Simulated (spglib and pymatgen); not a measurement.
This cell was written in a non-standard basis with a shifted origin.

```cif
data_MgTb2
_chemical_formula_sum 'Mg1 Tb2'
_space_group_name_H-M_alt 'P 1'
_space_group_IT_number 1
_cell_length_a 6.98995
_cell_length_b 6.98996
_cell_length_c 8.71772
_cell_angle_alpha 24.055
_cell_angle_beta 36.697
_cell_angle_gamma 30.556
loop_
_space_group_symop_operation_xyz
  'x, y, z'
loop_
_atom_site_label
_atom_site_type_symbol
_atom_site_fract_x
_atom_site_fract_y
_atom_site_fract_z
_atom_site_occupancy
Mg1 Mg 0.36246 0.67471 0.52140 1
Tb1 Tb 0.70376 0.35731 0.18010 1
Tb2 Tb 0.02116 0.99211 0.86270 1
```

Problem. Reduce this cell to its standard setting and name the space group.

Solution. Tetragonal, point group 4/mmm, Pearson symbol tI6; the primitive cell holds 3 atoms. Sites, in one of the equivalent choices of origin:

Space group I4/mmm (No. 139); a = 3.684 Å, b = 3.684 Å, c = 12.973 Å, α = 90.00°, β = 90.00°, γ = 90.00°

```tsv
atom	site	symmetry	x	y	z
Tb	4e	4mm	0.0000	0.0000	0.3413
Mg	2a	4/mmm	0.0000	0.0000	0.0000
```

Coordinates from mp-13498 of the Materials Project (computed, not measured). Analysis: spglib and pymatgen, 0.01 Å.
